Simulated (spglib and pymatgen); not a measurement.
**Ti$_{2}$VTe$_{4}$ in C2/m**

Space group C2/m (No. 12); a = 14.527 Å, b = 3.922 Å, c = 6.933 Å, α = γ = 90.00°, β = 117.57°

| atom | site | symmetry | x | y | z |
|---|---|---|---|---|---|
| Ti | 4i | m | 0.2519 | 0.0000 | 0.2956 |
| V | 2a | 2/m | 0.0000 | 0.0000 | 0.0000 |
| Te | 4i | m | 0.1106 | 0.0000 | 0.4521 |
| Te | 4i | m | 0.3648 | 0.0000 | 0.0278 |

### Question
How many optical modes are there at Γ, of which symmetry, and which show in IR and Raman spectra?

### Answer
Point group 2/m, 7 atoms in the primitive cell, 21 modes. Γ = 6Ag + 3Bg + 4Au + 8Bu. Acoustic: Au + 2Bu. IR active: 3Au + 6Bu. Raman active: 6Ag + 3Bg. Silent: none. (Labels as in phonopy's character tables, standard setting.)

Coordinates from mp-1025219 of the Materials Project (computed, not measured). Worked out with spglib and pymatgen to 0.01 Å.
